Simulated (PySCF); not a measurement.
Gas-phase reaction: InH + H + Cl ⇌ InH2Cl

Method: PySCF energies (xtb for GFN2) plus ideal-gas RRHO corrections (1 bar). † marks an energy on the PBE0/def2-TZVP geometry and frequencies; other levels use their own. MP2 freezes the core. Open shells (unrestricted): H (multiplicity 2), Cl (multiplicity 2); the rest are closed-shell singlets. GFN2 has no spin-polarisation term. Spin-orbit splitting is ignored; it lowers the true energy and changes the entropy of Cl. In: scalar-relativistic def2 core potential, no spin-orbit coupling. InH, InH2Cl: computed as isolated molecules; such fragments, hydroxides, amides, oligomers or adducts are transient or little studied in the gas. MP2 isn't extrapolated to the basis-set limit.

GFN2-xTB gives ΔH°(298 K) = -533 kJ.

Question: What do LDA/def2-TZVP†, MP2/def2-SVP†, r2SCAN/def2-TZVP† give?

Answer: LDA/def2-TZVP†: -631 kJ; MP2/def2-SVP†: -526 kJ; r2SCAN/def2-TZVP†: -563 kJ. For scale, ΔH°(298 K) is -533 kJ at this level, -562 kJ at ωB97M-V/def2-TZVP†, and runs from -631 to -425 kJ over the 18 levels computed († marks an energy on the PBE0/def2-TZVP geometry).
